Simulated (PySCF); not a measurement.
Gas-phase reaction: 3 SiBr2 + 3 SiH3Br → 3 SiHBr3 + c-Si3H6

Computed with PySCF and rigid-rotor harmonic-oscillator thermochemistry at 1 bar. † marks an energy on the PBE0/def2-TZVP geometry and frequencies. CCSD(T) freezes the core. All species are closed-shell singlets. Br: all electrons, no relativistic terms. c-Si3H6: computed as isolated molecules; such fragments, hydroxides, amides, oligomers or adducts are transient or little studied in the gas. CCSD(T) isn't extrapolated to the basis-set limit; its ΔH°(298 K) is -223.3 kJ in def2-SVP and -262.7 kJ in def2-TZVPP. The harmonic model lacks anharmonicity and excited electronic states, which grow with temperature; levels with a mode under 35 cm⁻¹ are left out. Soft modes under 120 cm⁻¹ make the harmonic entropy rough for SiHBr3.

ΔH° and ΔS° at 298 K: CCSD(T)/def2-SVP† -223 kJ, -346 J/K; PBE/def2-TZVP† -250 kJ, -346 J/K; PBE0/def2-QZVP† -285 kJ, -346 J/K; PBE0/def2-SVP† -285 kJ, -346 J/K; ωB97X-V/def2-TZVP† -307 kJ, -346 J/K.

Question: With the heat capacities included, give log10 K (1 bar) at 1200, 1400, 1600, 1800, 2000 K from CCSD(T)/def2-SVP†, PBE/def2-TZVP†, PBE0/def2-QZVP†, PBE0/def2-SVP†, ωB97X-V/def2-TZVP†.

Answer: 
```tsv
T (K)	CCSD(T)/def2-SVP†	PBE/def2-TZVP†	PBE0/def2-QZVP†	PBE0/def2-SVP†	ωB97X-V/def2-TZVP†
1200	-7.2	-6.1	-4.5	-4.5	-3.6
1400	-8.4	-7.4	-6.1	-6.1	-5.3
1600	-9.2	-8.4	-7.2	-7.2	-6.5
1800	-9.9	-9.1	-8.1	-8.1	-7.4
2000	-10.4	-9.7	-8.8	-8.8	-8.2
```
